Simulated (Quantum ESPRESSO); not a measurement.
Quadrupole interaction in Cs3VSe4

```xyz
8
Lattice="-4.3039 4.3039 4.3039 4.3039 -4.3039 4.3039 4.3039 4.3039 -4.3039" Properties=species:S:1:pos:R:3 pbc="T T T"
Cs     0.0000     0.0000     4.3039
Cs     4.3039     0.0000     0.0000
Cs     0.0000     4.3039     0.0000
V      0.0000     0.0000     0.0000
Se    -1.3216     1.3216     1.3216
Se     1.3216     1.3216    -1.3216
Se     1.3216    -1.3216     1.3216
Se     2.9822     2.9822     2.9822
```
The cell comes from the Materials Project (a computed structure). It is Cs3VSe4 in I-43m; whether this form has been observed was not checked. Stability against distortions was not tested. Forces on the atoms reach 0.11 eV/Å at this level. The run has no spin polarisation.

Convention: |Vzz| is the largest principal value, η_Q = (Vxx − Vyy)/Vzz, |C_Q| = |eQVzz/h|. Cores are frozen. Cs, Se had no test against all-electron runs. Spin–orbit coupling is left out, a limit on Cs.

Quadrupole moments taken as inputs (sizes, barn, from the tables of PySCF and pymatgen): ¹³³Cs 0.00343, ⁵¹V 0.052.

Task: What do the calculations give at each independent site (field gradients by PBE PAW (JTH datasets; density from pw.x of a modified build of Quantum ESPRESSO, gradients reconstructed from it by a script), 20 Ha, k-mesh 4×4×4 through Γ)?

Result: 
```json
[
 {"site": "Cs (atoms 1, 2, 3)", "site symmetry": "-42m", "Vzz (10²¹ V/m²)": "-11.96", "η_Q": "0.00", "∣C_Q∣ (MHz)": "0.99 (¹³³Cs)"},
 {"site": "V (atom 4)", "site symmetry": "-43m", "Vzz (10²¹ V/m²)": "0", "η_Q": "–", "∣C_Q∣ (MHz)": "0 (⁵¹V)"},
 {"site": "Se (atoms 5, 6, 7, 8)", "site symmetry": "3m", "Vzz (10²¹ V/m²)": "2.72", "η_Q": "0.00", "∣C_Q∣ (MHz)": "–"}
]
```
